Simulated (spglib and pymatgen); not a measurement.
Space group Pm-3n (No. 223); a = 5.275 Å, b = 5.275 Å, c = 5.275 Å, α = 90.00°, β = 90.00°, γ = 90.00°

```tsv
atom	site	symmetry	x	y	z
Ta	6c	-4m.2	0.0000	0.5000	0.2500
Sb	2a	m-3.	0.0000	0.0000	0.0000
```

Task: List the spots of the zero-order Laue zone for the beam along [210].

Result: one of each Friedel pair, out to 0.87 1/Å (kinematic intensities, thin crystal, no double diffraction; above 0.5 % of the strongest):

```csv
hkl,g (1/Å),d (Å),I (%)
002,0.379,2.638,81
1 -2 0,0.424,2.359,76
1 -2 1,0.464,2.154,58
1 -2 -1,0.464,2.154,58
1 -2 3,0.709,1.410,26
1 -2 -3,0.709,1.410,26
004,0.758,1.319,100
2 -4 0,0.848,1.180,18
2 -4 1,0.869,1.151,21
2 -4 -1,0.869,1.151,21
1 -2 4,0.869,1.151,21
1 -2 -4,0.869,1.151,21
```

Structure: Materials Project mp-541, relaxed with DFT. By spglib and pymatgen, symprec 0.01 Å.
